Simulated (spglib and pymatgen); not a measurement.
Space group Imma (No. 74); a = 5.904 Å, b = 10.434 Å, c = 8.196 Å, α = β = γ = 90.00°

```json
[
 {"atom": "Lu", "site": "4e", "symmetry": "mm2", "x": "0.0000", "y": "0.2500", "z": "0.3466"},
 {"atom": "Al", "site": "4d", "symmetry": ".2/m.", "x": "0.2500", "y": "0.2500", "z": "0.7500"},
 {"atom": "B", "site": "8h", "symmetry": "m..", "x": "0.0000", "y": "0.1676", "z": "0.0339"},
 {"atom": "B", "site": "8h", "symmetry": "m..", "x": "0.0000", "y": "0.1449", "z": "0.6237"},
 {"atom": "B", "site": "8h", "symmetry": "m..", "x": "0.0000", "y": "0.5904", "z": "0.1678"},
 {"atom": "B", "site": "16j", "symmetry": "1", "x": "0.1621", "y": "0.0616", "z": "0.1627"},
 {"atom": "B", "site": "16j", "symmetry": "1", "x": "0.2475", "y": "0.5802", "z": "0.0480"}
]
```

Q: How many optical modes are there at Γ, of which symmetry, and which show in IR and Raman spectra?

A: Point group mmm, 32 atoms in the primitive cell, 96 modes. Γ = 13Ag + 9B1g + 10B2g + 13B3g + 10Au + 15B1u + 14B2u + 12B3u. Acoustic: B1u + B2u + B3u. IR active: 14B1u + 13B2u + 11B3u. Raman active: 13Ag + 9B1g + 10B2g + 13B3g. Silent: 10Au. (Labels as in phonopy's character tables, standard setting.)

Q: State what symmetry allows for the dielectric, piezoelectric and elastic tensors.

A: 
| Item | Value |
|---|---|
| Point group | mmm |
| Centre of inversion | yes |
| Chiral (Sohncke) group | no |
| Spontaneous polarisation | forbidden |
| Dielectric tensor | 3 independent; non-zero ε11, ε22, ε33 |
| Piezoelectric tensor | all zero |
| Elastic tensor | 9 independent; non-zero C11, C12, C13, C22, C23, C33, C44, C55, C66 |

(Cartesian frame: a along x, b in the xy plane; Voigt indices.)

Coordinates from mp-1197767 of the Materials Project (computed, not measured). By spglib and pymatgen, symprec 0.01 Å.
